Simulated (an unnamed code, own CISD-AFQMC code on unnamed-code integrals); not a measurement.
H4Si2, SMILES `[SiH][SiH3]` (lower singlet) (charge 0, multiplicity 1). This singlet lies 0.59 eV below the relaxed triplet at the level composite: frozen-core CCSD(T) with HF/cc-pVQZ and the correlation energy extrapolated as X^-3 from cc-pVTZ and cc-pVQZ, plus CCSDT(Q) minus CCSD(T) in cc-pVDZ // PBE0-D3(BJ)/def2-TZVP (unnamed code).

Cartesian coordinates (Å):
SMILES: [SiH][SiH3]
```xyz
6

Si     1.6692     0.8381     0.2371
Si    -0.5744     0.0952    -0.0508
H      2.1118    -0.6059     0.0116
H     -0.8564    -0.7492     1.1521
H     -1.5947     1.1787    -0.0887
H     -0.7555    -0.7570    -1.2614
```
Charge 0, spin multiplicity 1.

Frozen-core energies in cc-pVDZ from the unnamed code at a geometry from PBE0-D3(BJ)/def2-TZVP; the HF reference has <S^2> = 0.00 (restricted, and unstable towards unrestricted orbitals) and the T1 diagnostic is 0.015.

| level | energy (Ha) | difference from CCSDT(Q) (mHa) |
|---|---|---|
| HF | -580.11518 | 243.67 |
| MP2 | -580.30240 | 56.45 |
| CCSD | -580.35117 | 7.68 |
| CCSD(T) | -580.35728 | 1.57 |
| CCSDT | -580.35854 | 0.31 |
| phaseless AFQMC, CISD trial (own CISD-AFQMC code on the unnamed code integrals; ±0.20 mHa) | -580.35890 | -0.05 |
| CCSDT(Q) | -580.35885 | 0.00 |
